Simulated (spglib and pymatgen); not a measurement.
## CaAl₂Si₃O₁₀: one structure

Space group Cc (No. 9); a = 6.5859 Å, b = 16.5688 Å, c = 9.1785 Å, α = 90.00°, β = 106.54°, γ = 90.00°

| atom | site | symmetry | x | y | z |
|---|---|---|---|---|---|
| Ca | 4a | 1 | 0.2993 | 0.3834 | 0.3496 |
| Al | 4a | 1 | 0.3148 | 0.0984 | 0.7056 |
| Al | 4a | 1 | 0.1660 | 0.1532 | 0.2826 |
| Si | 4a | 1 | 0.3686 | 0.3865 | 0.0029 |
| Si | 4a | 1 | 0.4813 | 0.0138 | 0.4484 |
| Si | 4a | 1 | 0.4967 | 0.2332 | 0.5387 |
| O | 4a | 1 | 0.0365 | 0.0973 | 0.6726 |
| O | 4a | 1 | 0.4714 | 0.6391 | 0.3734 |
| O | 4a | 1 | 0.2368 | 0.5275 | 0.4547 |
| O | 4a | 1 | 0.2087 | 0.3182 | 0.0369 |
| O | 4a | 1 | 0.3251 | 0.2388 | 0.3699 |
| O | 4a | 1 | 0.4552 | 0.0343 | 0.6142 |
| O | 4a | 1 | 0.4099 | 0.1931 | 0.6702 |
| O | 4a | 1 | 0.3232 | 0.0675 | 0.3176 |
| O | 4a | 1 | 0.4579 | 0.0817 | 0.8984 |
| O | 4a | 1 | 0.0544 | 0.1716 | 0.0834 |

List the spots of the zero-order Laue zone for the beam along [111].

one of each Friedel pair, out to 0.60 1/Å (kinematic intensities, thin crystal, no double diffraction; above 0.5 % of the strongest):

```csv
hkl,g (1/Å),d (Å),I (%)
1 -1 0,0.169,5.900,5.4
1 1 -2,0.245,4.086,47
0 2 -2,0.257,3.886,12
2 0 -2,0.333,3.001,100
2 -2 0,0.339,2.950,5.3
1 -3 2,0.361,2.773,28
3 -1 -2,0.469,2.134,12
1 3 -4,0.473,2.115,10
2 2 -4,0.489,2.043,10
2 -4 2,0.501,1.995,4.4
3 -3 0,0.508,1.967,0.6
0 4 -4,0.515,1.943,2.6
3 1 -4,0.560,1.787,3.9
1 -5 4,0.603,1.658,3.5
```

Coordinates from mp-1195158 of the Materials Project (computed, not measured). (spglib and pymatgen; tolerance 0.01 Å.)
